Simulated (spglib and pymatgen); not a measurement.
RbNbTeO6 structure problem

An unreduced description of a crystal follows.

```xyz
18
Lattice="0.0000 7.4415 0.0000 3.6580 3.7208 -5.2262 -10.9739 3.7208 5.2262" Properties=species:S:1:pos:R:3 pbc="T T T"
Nb    -3.5638    12.1446    -1.6462
Nb    -3.5638     8.4238    -1.6462
O     -3.5638    10.2842    -0.9831
O     -5.7871     5.1724     2.2440
O     -2.1292     7.9544    -0.3102
O      0.0941    10.2842    -3.5034
O     -8.6564    12.6139     2.2440
O     -8.6564     7.9544     2.2440
O     -2.1292     5.1724    -0.3102
O     -7.2218    14.0049     0.2110
O     -4.9985     7.9544    -0.3102
O     -7.2218    10.2842     2.9169
O     -5.7871     7.9544     2.2440
O     -4.9985    12.6139    -0.3102
Rb     0.0941     2.8426    -0.3352
Rb     0.0941     6.5634    -2.9573
Te    -5.3928     6.5634     0.9669
Te     1.9231    10.2842    -4.2593
```

**Question.** Reduce this cell to its standard setting and name the space group.

**Answer.** Orthorhombic, point group mmm, Pearson symbol oI36; the primitive cell holds 18 atoms. Sites, in one of the equivalent choices of origin:

Space group Imma (No. 74); a = 7.316 Å, b = 7.442 Å, c = 10.452 Å, α = β = γ = 90.00°

```json
[
 {"atom": "Rb", "site": "4e", "symmetry": "mm2", "x": "0.0000", "y": "0.7500", "z": "0.1254"},
 {"atom": "Nb", "site": "4b", "symmetry": "2/m..", "x": "0.0000", "y": "0.0000", "z": "0.5000"},
 {"atom": "Te", "site": "4c", "symmetry": ".2/m.", "x": "0.2500", "y": "0.2500", "z": "0.2500"},
 {"atom": "O", "site": "4e", "symmetry": "mm2", "x": "0.0000", "y": "0.2500", "z": "0.1777"},
 {"atom": "O", "site": "4e", "symmetry": "mm2", "x": "0.0000", "y": "0.2500", "z": "0.5634"},
 {"atom": "O", "site": "16j", "symmetry": "1", "x": "0.3039", "y": "0.0631", "z": "0.1278"}
]
```

Structure: Materials Project mp-1219576, relaxed with DFT. By spglib and pymatgen, symprec 0.01 Å.
